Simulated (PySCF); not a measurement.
Gas-phase reaction: ethylsilane + SiCl4 = 2 CH3SiHCl2

Energies from PySCF (xtb for GFN2), thermal terms from the rigid-rotor harmonic-oscillator model, ideal gas at 1 bar. † marks an energy on the PBE0/def2-TZVP geometry and frequencies; other levels use their own. 6-31G* has spherical d functions here. All species are closed-shell singlets. The harmonic model lacks anharmonicity and excited electronic states, which grow with temperature; levels with a mode under 35 cm⁻¹ are left out. Internal rotation in ethylsilane, CH3SiHCl2 is treated as a harmonic vibration of one conformer, which makes the entropy rough.

ΔH° and ΔS° at 298 K: GFN2-xTB -54 kJ, 34 J/K; HF/6-31G* -96 kJ, 30 J/K; PBE/def2-TZVP† -82 kJ, 29 J/K; PBE0/def2-QZVP† -88 kJ, 29 J/K; LDA/def2-TZVP† -78 kJ, 29 J/K.

Task: With the heat capacities included, give log10 K (1 bar) at 500, 800, 1200, 1600, 2500 K from GFN2-xTB, HF/6-31G*, PBE/def2-TZVP†, PBE0/def2-QZVP†, LDA/def2-TZVP†.

Result: 
```
T (K)  GFN2-xTB  HF/6-31G*  PBE/def2-TZVP†  PBE0/def2-QZVP†  LDA/def2-TZVP†
-----  --------  ---------  --------------  ---------------  --------------
500         7.4       11.6            10.1             10.7             9.7
800         5.3        7.9             7.0              7.3             6.7
1200        4.2        5.8             5.2              5.4             5.0
1600        3.6        4.8             4.3              4.5             4.2
2500        2.9        3.6             3.3              3.5             3.3
```
